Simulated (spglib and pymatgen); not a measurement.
## Sm$_{2}$Co$_{7}$B$_{3}$ structure problem

This cell was written in a non-standard basis with a shifted origin.

```
CELL_PARAMETERS angstrom
     -5.02057     0.00000     0.00000
     -2.51028    -4.34794     0.00000
      5.02057     0.00000    12.71996
ATOMIC_POSITIONS crystal
  B  0.73676 0.99840 0.41725
  B  0.93563 0.66507 0.94945
  B  0.50286 0.99840 0.18335
  B  0.26896 0.99840 0.94945
  B  0.40343 0.66507 0.41725
  B  0.16953 0.66507 0.18335
  Co 0.45389 0.33173 0.30105
  Co 0.66953 0.66507 0.68335
  Co 0.68289 0.33173 0.53005
  Co 0.95389 0.83173 0.30105
  Co 0.00286 0.99840 0.68335
  Co 0.68289 0.83173 0.53005
  Co 0.71849 0.83173 0.06565
  Co 0.98949 0.33173 0.83665
  Co 0.45389 0.83173 0.30105
  Co 0.98949 0.83173 0.83665
  Co 0.18289 0.83173 0.53005
  Co 0.48949 0.83173 0.83665
  Co 0.21849 0.33173 0.06565
  Co 0.21849 0.83173 0.06565
  Sm 0.07679 0.33173 0.42395
  Sm 0.33619 0.33173 0.68335
  Sm 0.59559 0.33173 0.94275
  Sm 0.83619 0.33173 0.18335
```

**Question.** Reduce this cell to its standard setting and name the space group.

**Answer.** Hexagonal, point group 6/mmm, Pearson symbol hP24; the primitive cell holds 24 atoms. Sites, in one of the equivalent choices of origin:

Space group P6/mmm (No. 191); a = 5.0206 Å, b = 5.0206 Å, c = 12.7200 Å, α = 90.00°, β = 90.00°, γ = 120.00°

```csv
atom,site,symmetry,x,y,z
Sm,1a,6/mmm,0.0000,0.0000,0.0000
Sm,1b,6/mmm,0.0000,0.0000,0.5000
Sm,2e,6mm,0.0000,0.0000,0.2594
Co,2c,-6m2,0.3333,0.6667,0.0000
Co,6i,2mm,0.5000,0.5000,0.1533
Co,6i,2mm,0.5000,0.5000,0.3823
B,2d,-6m2,0.3333,0.6667,0.5000
B,4h,3m.,0.3333,0.6667,0.2661
```

Coordinates from mp-505207 of the Materials Project (computed, not measured). Worked out with spglib and pymatgen to 0.01 Å.
